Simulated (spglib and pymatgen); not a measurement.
```yaml
crystal:
  lattice:
    - [3.90704, 0.00000, 0.00000]
    - [0.00000, 3.90704, 0.00000]
    - [0.00000, 0.00000, 3.90704]
  atoms:
    - { symbol: Mn, position: [0.00000, 0.50000, 0.50000] }
    - { symbol: Mn, position: [0.50000, 0.00000, 0.50000] }
    - { symbol: Mn, position: [0.50000, 0.50000, 0.00000] }
    - { symbol: Ir, position: [0.00000, 0.00000, 0.00000] }
    - { symbol: N, position: [0.50000, 0.50000, 0.50000] }
```

Give the reciprocal lattice vectors (with 2π) and the volume of the Brillouin zone.

rows in 1/Å:
```
1.6082  0.0000  0.0000
0.0000  1.6082  0.0000
0.0000  0.0000  1.6082
```

Zone volume 4.159 Å⁻³.

Reduce the Γ-centred 9×9×9 Monkhorst–Pack mesh by symmetry and time reversal: how many points are left?

35 of 729.

Structure: Materials Project mp-22502, relaxed with DFT. Analysis: spglib and pymatgen, 0.01 Å.
